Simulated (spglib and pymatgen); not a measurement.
# CsGaSe₃ structure problem

Space group P2₁/c (No. 14); a = 7.8148 Å, b = 13.1516 Å, c = 6.7731 Å, α = γ = 90.00°, β = 106.10°

```json
[
 {"atom": "Cs", "site": "4e", "symmetry": "1", "x": "0.2528", "y": "0.0806", "z": "0.2852"},
 {"atom": "Ga", "site": "4e", "symmetry": "1", "x": "0.1830", "y": "0.7279", "z": "0.1445"},
 {"atom": "Se", "site": "4e", "symmetry": "1", "x": "0.7067", "y": "0.0780", "z": "0.1525"},
 {"atom": "Se", "site": "4e", "symmetry": "1", "x": "0.0053", "y": "0.8266", "z": "0.3143"},
 {"atom": "Se", "site": "4e", "symmetry": "1", "x": "0.5535", "y": "0.3246", "z": "0.3616"}
]
```

**Question.** Compute the powder pattern for Fe Kα radiation (λ = 1.93735 Å).

**Answer.** Simulated powder pattern, Fe Kα, λ = 1.93735 Å (kinematic, ideal powder, no thermal factors, no anomalous dispersion; the 30 strongest lines at most, above 1 %, up to 2θ = 90°):

```csv
2θ (°),d (Å),I/Imax (%),hkl
16.94,6.576,7.1,(020)
17.09,6.521,23,(110)
24.18,4.625,11,(021)
27.10,4.135,21,(111)
29.65,3.786,20,(130)
29.91,3.754,7.8,(200)
30.94,3.631,9.8,(121)
32.22,3.491,8.5,(-1 3 1)
34.57,3.260,20,(220)
34.64,3.254,26,(002)
34.74,3.245,100,(-2 2 1)
34.79,3.240,10,(-1 1 2)
36.54,3.090,6.3,(131)
37.94,2.980,9.4,(-1 2 2)
38.55,2.935,54,(041)
42.56,2.669,24,(221)
45.30,2.516,16,(122)
47.74,2.394,7.1,(-1 5 1)
49.52,2.313,6.9,(132)+(042)
60.46,1.924,7.4,(113)
61.56,1.893,26,(260)
62.14,1.877,6.1,(400)
62.58,1.865,22,(-4 0 2)+(123)
62.73,1.861,9.4,(-1 4 3)
65.26,1.797,7.7,(341)
67.39,1.746,8.4,(312)
67.41,1.746,17,(-2 6 2)
70.45,1.679,11,(-4 4 1)
70.61,1.676,6.5,(-1 1 4)
74.85,1.594,8.8,(081)
```

The structure is the DFT-relaxed one (GGA, GGA+U or r2SCAN) of Materials Project entry mp-510283. (spglib and pymatgen; tolerance 0.01 Å.)
